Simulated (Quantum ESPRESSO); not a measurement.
Electric field gradients in KBaLiZnF$_{6}$

```yaml
crystal:
  lattice:
    - [0.00000, 4.10609, 4.10609]
    - [4.10609, 0.00000, 4.10609]
    - [4.10609, 4.10609, 0.00000]
  atoms:
    - { symbol: K, position: [0.00000, 0.00000, 0.00000] }
    - { symbol: Ba, position: [0.50000, 0.50000, 0.50000] }
    - { symbol: Li, position: [0.75000, 0.75000, 0.75000] }
    - { symbol: Zn, position: [0.25000, 0.25000, 0.25000] }
    - { symbol: F, position: [0.49972, 0.00028, 0.00028] }
    - { symbol: F, position: [0.49972, 0.00028, 0.49972] }
    - { symbol: F, position: [0.00028, 0.49972, 0.49972] }
    - { symbol: F, position: [0.00028, 0.49972, 0.00028] }
    - { symbol: F, position: [0.49972, 0.49972, 0.00028] }
    - { symbol: F, position: [0.00028, 0.00028, 0.49972] }
```
Geometry: a computed entry of the Materials Project; it was not checked against measured cells. It is KBaLiZnF6 in F-43m; whether this form has been observed was not checked. Stability against distortions was not tested.

Computed: field gradients by a PBE PAW density (pw.x of a modified build of Quantum ESPRESSO, JTH datasets) with the all-electron reconstruction of Petrilli and co-workers, 22.5 Ha, k-mesh 5×5×5 through Γ.

```json
[
 {"site": "K (atom 1)", "site symmetry": "-43m", "Vzz (a.u.)": "0", "η_Q": "–", "∣C_Q∣ (MHz)": "0 (³⁹K)"},
 {"site": "Ba (atom 2)", "site symmetry": "-43m", "Vzz (a.u.)": "0", "η_Q": "–", "∣C_Q∣ (MHz)": "0 (¹³⁷Ba)"},
 {"site": "Li (atom 3)", "site symmetry": "-43m", "Vzz (a.u.)": "0", "η_Q": "–", "∣C_Q∣ (MHz)": "0 (⁷Li)"},
 {"site": "Zn (atom 4)", "site symmetry": "-43m", "Vzz (a.u.)": "0", "η_Q": "–", "∣C_Q∣ (MHz)": "0 (⁶⁷Zn)"},
 {"site": "F (atoms 5, 6, 7, 8, 9, 10)", "site symmetry": "2mm", "Vzz (a.u.)": "0.521", "η_Q": "0.58", "∣C_Q∣ (MHz)": "–"}
]
```

Quadrupole moments taken as inputs (sizes, barn, from the tables of PySCF and pymatgen): ³⁹K 0.0585, ¹³⁷Ba 0.245, ⁷Li 0.0401, ⁶⁷Zn 0.15.

Convention: |Vzz| is the largest principal value, η_Q = (Vxx − Vyy)/Vzz, |C_Q| = |eQVzz/h|. Cores are frozen. Against all-electron runs on small test molecules, this scheme's |Vzz| missed by −6 to +4 % (−29 % in KF) on F.
